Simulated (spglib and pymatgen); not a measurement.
Be$_{2}$W in P6₃/mmc

Space group P6₃/mmc (No. 194); a = 4.444 Å, b = 4.444 Å, c = 7.307 Å, α = 90.00°, β = 90.00°, γ = 120.00°

```json
[
 {"atom": "Be", "site": "2a", "symmetry": "-3m.", "x": "0.0000", "y": "0.0000", "z": "0.0000"},
 {"atom": "Be", "site": "6h", "symmetry": "mm2", "x": "0.3402", "y": "0.1701", "z": "0.2500"},
 {"atom": "W", "site": "4f", "symmetry": "3m.", "x": "0.3333", "y": "0.6667", "z": "0.0633"}
]
```

Generate every atomic position in the conventional cell.

12 atoms, in fractional coordinates:

```tsv
atom	x	y	z
Be	0.0000	0.0000	0.0000
Be	0.0000	0.0000	0.5000
Be	0.1701	0.3402	0.7500
Be	0.1701	0.8299	0.7500
Be	0.3402	0.1701	0.2500
Be	0.6598	0.8299	0.7500
Be	0.8299	0.1701	0.2500
Be	0.8299	0.6598	0.2500
W	0.3333	0.6667	0.0633
W	0.3333	0.6667	0.4367
W	0.6667	0.3333	0.5633
W	0.6667	0.3333	0.9367
```

Coordinates from mp-11282 of the Materials Project (computed, not measured). By spglib and pymatgen, symprec 0.01 Å.
